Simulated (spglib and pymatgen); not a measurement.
**Nb3B4 in Immm**

Space group Immm (No. 71); a = 3.1553 Å, b = 3.3168 Å, c = 14.1552 Å, α = β = γ = 90.00°

```
atom  site  symmetry       x       y       z
----  ----  --------  ------  ------  ------
Nb      4j       mm2  0.5000  0.0000  0.1848
Nb      2a       mmm  0.0000  0.0000  0.0000
B       4i       mm2  0.0000  0.0000  0.4356
B       4j       mm2  0.0000  0.5000  0.1323
```

**Question.** What layers does a cut along (001) meet, and what is the surface unit cell?

**Answer.** Surface mesh 3.155 Å × 3.317 Å, angle 90.0°, area 10.47 Å². The stacking repeats (up to a lateral shift) every 7.078 Å. Layers (atoms within 0.1 Å grouped), per mesh:

```json
[
 {"layer": "1", "height (Å)": "0.00", "atoms": "Nb", "gap to next (Å)": "0.74"},
 {"layer": "2", "height (Å)": "0.74", "atoms": "B", "gap to next (Å)": "0.96"},
 {"layer": "3", "height (Å)": "1.70", "atoms": "B", "gap to next (Å)": "0.91"},
 {"layer": "4", "height (Å)": "2.62", "atoms": "Nb", "gap to next (Å)": "0.91"},
 {"layer": "5", "height (Å)": "3.53", "atoms": "B", "gap to next (Å)": "0.96"},
 {"layer": "6", "height (Å)": "4.49", "atoms": "B", "gap to next (Å)": "0.74"},
 {"layer": "7", "height (Å)": "5.23", "atoms": "Nb", "gap to next (Å)": "1.85"}
]
```

Coordinates from mp-10255 of the Materials Project (computed, not measured). (spglib and pymatgen; tolerance 0.01 Å.)
